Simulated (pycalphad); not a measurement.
CALPHAD calculation (pycalphad, COST 507 light-alloy database (1999)), 1 atm. No gas phase is included, though pure Mg would boil below 1650 K. The database dates from 1999; later assessments differ in places, in temperatures and in the compounds included. Diffusion is slow at the low end, where real alloys seldom reach equilibrium.

### Question
How does the equilibrium phase assembly of Mg-23.9Cu-0.8Al (at.%) change on cooling from 1650 K to 370 K?

### Answer
```
T (K)                phases above                phases below
-----  --------------------------  --------------------------
810.4                      LIQUID              CUMG2 + LIQUID
803.2              CUMG2 + LIQUID  CUMG2 + LAVES_C15 + LIQUID
754.3  CUMG2 + LAVES_C15 + LIQUID  CUMG2 + HCP_A3 + LAVES_C15
```
Changes were sought between steps of 40 K, so a narrower field can be missed.

Database names, with the compositions (at.%) that they take in these runs: CUMG2: Mg 67 Cu 33; LAVES_C15: Cu 45-48 Mg 33 Al 18-22. HCP_A3 is hcp.
